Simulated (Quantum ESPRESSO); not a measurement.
**Habitual settings against a tight run: GaBi (F-43m, 2 atoms in the cell)**

Self-consistent single point.

```
GaBi
1.0
   -3.18267     0.00000     3.18267
    0.00000     3.18267     3.18267
   -3.18267     3.18267     0.00000
Ga Bi
1 1
Cartesian
 -1.59133   1.59133   1.59133
  0.00000   0.00000   0.00000
```

Computed with PBEsol, PseudoDojo standard norm-conserving (PBESOL) pseudopotentials (plane waves; Quantum ESPRESSO 7.5).

Base settings: ecutwfc = 80 Ry; occupations = smearing; smearing = cold; degauss = 0.0147 Ry; potentials = {Ga: Ga.upf, Bi: Bi.upf}; K_POINTS = automatic 12 12 12 0 0 0; conv_thr = 1e-10 Ry.

Tight run (finer mesh or higher cutoff; not a proven limit): ecutwfc: 80 Ry → 112 Ry; conv_thr: 1e-10 Ry → 7.3e-11 Ry; K_POINTS: automatic 12 12 12 0 0 0 → automatic 17 17 17 0 0 0. It gave Fermi level (on the code's own zero) 7.75 eV; pressure -0.66 GPa.

Quick runs, as changes from the base:
- A: the base itself
- B: ecutwfc: 80 Ry → 56 Ry; smearing: cold → gauss; degauss: 0.0147 Ry → 0.019992 Ry; conv_thr: 1e-10 Ry → 7.3e-05 Ry; K_POINTS: automatic 12 12 12 0 0 0 → automatic 4 4 4 0 0 0
- C: ecutwfc: 80 Ry → 48 Ry; K_POINTS: automatic 12 12 12 0 0 0 → automatic 6 6 6 0 0 0
- D: ecutwfc: 80 Ry → 40 Ry; K_POINTS: automatic 12 12 12 0 0 0 → automatic 8 8 8 0 0 0; potentials: PseudoDojo standard norm-conserving (LDA) [LDA (PW92)]
- E: smearing: cold → gauss; degauss: 0.0147 Ry → 0.036749 Ry; conv_thr: 1e-10 Ry → 7.3e-05 Ry; K_POINTS: automatic 12 12 12 0 0 0 → automatic 4 4 4 0 0 0
- F: ecutwfc: 80 Ry → 48 Ry; smearing: cold → gauss; degauss: 0.0147 Ry → 0.019992 Ry; conv_thr: 1e-10 Ry → 7.3e-05 Ry; K_POINTS: automatic 12 12 12 0 0 0 → automatic 1 1 1 1 1 1

Energies are extrapolated to zero smearing width, which holds to low order in the width alone (under cold and Methfessel-Paxton smearing the free energy itself is taken).

Dashes: energy of D, another energy zero.

† marks runs with another functional, U, potentials or spin treatment: their distance from the tight run is not a convergence error alone.

The count of work is k-points × plane waves × bands × iterations; it is no time. 

The starting cell comes from a database of computed structures (which also holds hypothetical and non-ambient phases and stackings), without a prior relaxation at this level.

```csv
run,energy less tight (meV/atom),pressure less tight (GPa),count of work / tight
A,0.1,0.01,0.26
B,937.4,-36.42,0.0087
C,4622.9,-139.10,0.031
D†,–,-360.93,0.047
E,101.3,0.91,0.015
F,5899.5,-131.68,0.00085
```

Among the runs at the tight run's level, the energy misses run from 0.1 to 5899.5 meV/atom.
